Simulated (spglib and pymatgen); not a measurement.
```cif
data_Ca2Mn2O14P4
_chemical_formula_sum 'Ca2 Mn2 P4 O14'
_space_group_name_H-M_alt 'P-1'
_space_group_IT_number 2
_space_group_name_Hall '-P 1'
_cell_length_a 6.63550
_cell_length_b 6.66743
_cell_length_c 6.81940
_cell_angle_alpha 66.256
_cell_angle_beta 86.179
_cell_angle_gamma 82.369
loop_
_space_group_symop_operation_xyz
  'x, y, z'
  '-x, -y, -z'
loop_
_atom_site_label
_atom_site_type_symbol
_atom_site_symmetry_multiplicity
_atom_site_Wyckoff_symbol
_atom_site_fract_x
_atom_site_fract_y
_atom_site_fract_z
_atom_site_occupancy
Ca1 Ca 2 i 0.85790 0.27440 0.16970 1
Mn1 Mn 2 i 0.34950 0.89670 0.23280 1
P1 P 2 i 0.14580 0.22850 0.74830 1
P2 P 2 i 0.36920 0.35960 0.32800 1
O1 O 2 i 0.22670 0.39070 0.52080 1
O2 O 2 i 0.01910 0.89730 0.28440 1
O3 O 2 i 0.58200 0.25920 0.42290 1
O4 O 2 i 0.36930 0.59650 0.15960 1
O5 O 2 i 0.06950 0.38120 0.85950 1
O6 O 2 i 0.32560 0.05280 0.86190 1
O7 O 2 i 0.26600 0.20910 0.25760 1
```

Problem. List the strongest reflections for Co Kα radiation (λ = 1.79026 Å).

Solution. Simulated powder pattern, Co Kα, λ = 1.79026 Å (kinematic, ideal powder, no thermal factors, no anomalous dispersion; the 30 strongest lines at most, above 1 %, up to 2θ = 90°):

```tsv
2θ (°)	d (Å)	I/Imax (%)	hkl
18.38	5.605	23	(011)
22.98	4.495	23	(-1 0 1)
31.58	3.289	52	(021)
31.60	3.288	11	(200)
33.25	3.129	27	(1 -1 1)
33.34	3.121	100	(002)
33.42	3.113	92	(121)
33.50	3.106	14	(112)
34.35	3.031	18	(020)
35.62	2.927	93	(201)
35.84	2.909	9.4	(-1 1 2)
36.06	2.892	89	(-2 0 1)
39.66	2.639	19	(1 -2 0)
42.44	2.473	16	(-1 2 2)
43.58	2.411	14	(0 -1 2)
44.20	2.379	20	(0 -2 1)+(2 -1 1)
48.12	2.196	21	(031)
49.39	2.142	13	(310)
49.81	2.126	14	(032)
50.00	2.118	9.4	(123)
52.71	2.016	11	(-2 2 2)
56.77	1.883	14	(320)
58.32	1.837	18	(322)
61.66	1.747	12	(-2 0 3)
62.68	1.721	13	(-3 2 1)
62.91	1.715	11	(233)
63.77	1.695	9.5	(1 -1 3)
65.98	1.644	10	(400)
69.26	1.575	15	(034)
79.76	1.396	9.5	(341)+(1 -3 2)
```

Structure: Materials Project mp-18743, relaxed with DFT. Worked out with spglib and pymatgen to 0.01 Å.
